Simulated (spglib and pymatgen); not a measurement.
```cif
data_Cs12Na8Tl26
_chemical_formula_sum 'Cs12 Na8 Tl26'
_space_group_name_H-M_alt 'Im-3'
_space_group_IT_number 204
_space_group_name_Hall '-I 2 2 3'
_cell_length_a 11.94739
_cell_length_b 11.94739
_cell_length_c 11.94739
_cell_angle_alpha 90.000
_cell_angle_beta 90.000
_cell_angle_gamma 90.000
loop_
_atom_site_label
_atom_site_type_symbol
_atom_site_symmetry_multiplicity
_atom_site_Wyckoff_symbol
_atom_site_fract_x
_atom_site_fract_y
_atom_site_fract_z
_atom_site_occupancy
Cs1 Cs 12 e 0.00000 0.17038 0.50000 1
Na1 Na 8 c 0.25000 0.25000 0.25000 1
Tl1 Tl 2 a 0.00000 0.00000 0.00000 1
Tl2 Tl 24 g 0.00000 0.23290 0.13945 1
```

Task: Can this crystal be polar, piezoelectric or chiral, and how many independent tensor components has it?

Result: 
```
Quantity                                                                               Result
------------------------  -------------------------------------------------------------------
Point group                                                                               m-3
Centre of inversion                                                                       yes
Chiral (Sohncke) group                                                                     no
Spontaneous polarisation                                                            forbidden
Dielectric tensor                                       1 independent; non-zero ε11, ε22, ε33
Piezoelectric tensor                                                                 all zero
Elastic tensor            3 independent; non-zero C11, C12, C13, C22, C23, C33, C44, C55, C66
```

(Cartesian frame: a along x, b in the xy plane; Voigt indices.)

Coordinates from mp-1213698 of the Materials Project (computed, not measured). By spglib and pymatgen, symprec 0.01 Å.
